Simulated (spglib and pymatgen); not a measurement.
## Ta3O7F: one structure

Space group Cmmm (No. 65); a = 6.4476 Å, b = 10.7291 Å, c = 3.8479 Å, α = β = γ = 90.00°

```csv
atom,site,symmetry,x,y,z
Ta,2a,mmm,0.0000,0.0000,0.0000
Ta,4i,m2m,0.0000,0.3022,0.0000
O,8p,..m,0.1912,0.1464,0.0000
O,2d,mmm,0.5000,0.5000,0.5000
O,4j,m2m,0.5000,0.1849,0.5000
F,2b,mmm,0.0000,0.5000,0.0000
```

Question: List the strongest reflections for Cu Kα radiation (λ = 1.54184 Å).

Answer: Simulated powder pattern, Cu Kα, λ = 1.54184 Å (kinematic, ideal powder, no thermal factors, no anomalous dispersion; the 30 strongest lines at most, above 1 %, up to 2θ = 90°):

```json
[
 {"2θ (°)": "16.52", "I/Imax (%)": "7.9", "hkl": "(020)"},
 {"2θ (°)": "23.11", "I/Imax (%)": "100", "hkl": "(001)"},
 {"2θ (°)": "27.67", "I/Imax (%)": "61", "hkl": "(200)"},
 {"2θ (°)": "28.54", "I/Imax (%)": "84", "hkl": "(130)"},
 {"2θ (°)": "33.41", "I/Imax (%)": "7.4", "hkl": "(040)"},
 {"2θ (°)": "36.36", "I/Imax (%)": "41", "hkl": "(201)"},
 {"2θ (°)": "37.04", "I/Imax (%)": "56", "hkl": "(131)"},
 {"2θ (°)": "41.02", "I/Imax (%)": "7.0", "hkl": "(041)"},
 {"2θ (°)": "43.91", "I/Imax (%)": "13", "hkl": "(240)"},
 {"2θ (°)": "47.24", "I/Imax (%)": "20", "hkl": "(002)"},
 {"2θ (°)": "49.48", "I/Imax (%)": "25", "hkl": "(330)"},
 {"2θ (°)": "50.20", "I/Imax (%)": "15", "hkl": "(241)"},
 {"2θ (°)": "51.08", "I/Imax (%)": "6.4", "hkl": "(060)"},
 {"2θ (°)": "55.29", "I/Imax (%)": "26", "hkl": "(331)"},
 {"2θ (°)": "55.63", "I/Imax (%)": "18", "hkl": "(202)"},
 {"2θ (°)": "56.13", "I/Imax (%)": "27", "hkl": "(132)"},
 {"2θ (°)": "56.77", "I/Imax (%)": "6.3", "hkl": "(061)"},
 {"2θ (°)": "57.14", "I/Imax (%)": "9.7", "hkl": "(400)"},
 {"2θ (°)": "59.08", "I/Imax (%)": "5.7", "hkl": "(260)"},
 {"2θ (°)": "62.26", "I/Imax (%)": "9.3", "hkl": "(170)"},
 {"2θ (°)": "62.47", "I/Imax (%)": "11", "hkl": "(401)"},
 {"2θ (°)": "64.30", "I/Imax (%)": "5.8", "hkl": "(261)"},
 {"2θ (°)": "66.47", "I/Imax (%)": "7.5", "hkl": "(242)"},
 {"2θ (°)": "67.35", "I/Imax (%)": "12", "hkl": "(171)"},
 {"2θ (°)": "70.81", "I/Imax (%)": "17", "hkl": "(332)"},
 {"2θ (°)": "77.21", "I/Imax (%)": "8.0", "hkl": "(402)"},
 {"2θ (°)": "81.00", "I/Imax (%)": "5.9", "hkl": "(371)"},
 {"2θ (°)": "81.03", "I/Imax (%)": "7.2", "hkl": "(133)"},
 {"2θ (°)": "81.70", "I/Imax (%)": "8.7", "hkl": "(172)"},
 {"2θ (°)": "83.57", "I/Imax (%)": "6.0", "hkl": "(531)"}
]
```

Coordinates from mp-753747 of the Materials Project (computed, not measured). By spglib and pymatgen, symprec 0.01 Å.
